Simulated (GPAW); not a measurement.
Entries from a set of simulations; values are calculated unless marked as measured.

A GW chain in GPAW: CdTe (F-43m). The structure is cubic, space group F-43m (No. 216). The conventional cell has a = 6.410 Å, b = 6.410 Å, c = 6.410 Å, α = 90.00°, β = 90.00°, γ = 90.00°. Nearest to Cd lie 4 Te at 2.78 Å. Te has 4 Cd at 2.78 Å nearest. Farther neighbours and most contacts between anions are not listed. The calculation used DFT, LDA, plane waves, PAW (and 1 further level or step) in GPAW 26.7.0, with cutoff 450 eV, GPAW PAW setups 1.2.1 data release, 4×4×4 k-mesh, nbands 786 in one of its runs. The LDA gap is 0.61 eV, direct. The G0W0 gap on the mesh is 1.54 eV and the GW settings are 4×4×4 mesh, 361 bands, screening to 180 eV, Godby-Needs plasmon pole. The known limits are not at the basis limit; no spin-orbit coupling; coarse k mesh. It took 4 runs, 2.1 min in all on 4 MPI ranks of Intel Xeon 6975P-C (Granite Rapids), shared host (the runs of this entry). G0W0 moves the gap on the mesh from 0.61 eV to 1.54 eV (+0.93 eV), with Z of 0.79 and 0.80 at the edges. Only 1 of the mesh's irreducible points was corrected, so a valley elsewhere could overtake. The database entry behind the starting cell differs from later determinations by our own check (an axis about 1.1 % short against later determinations). The cell and positions come from the Crystallography Open Database and are kept as given unless a step says otherwise. Limits: no spin-orbit coupling. Bands and cutoff are finite, so the gap is not at the basis limit. The miss can reach some tenths of an eV and take either sign; the mesh is an error of its own. The 4×4×4 mesh is coarse for this cell, which bears on the long-range parts of exchange and screening.

```xyz
2
Lattice="0.0000 3.2050 3.2050 3.2050 0.0000 3.2050 3.2050 3.2050 0.0000" Properties=species:S:1:pos:R:3 pbc="T T T"
Cd    0.0000    0.0000    0.0000
Te    1.6025    1.6025    1.6025
```

[Paths, hosts, dates, memory and timing lines, banners, echoed tables and standing remarks are left out of the program output.]

[Logs are printed without paths, hosts, clocks, repeated set-up lines and the standing remarks that a program may print on its own settings, such as how far it seeks lower states.]

[Runs of the session that timed out or met a known fault of the program may be left out.]

[Hosts, paths, dates, database ids (printed as entryN), source tags and the programs' standing remarks are cut or masked in the printed files.]
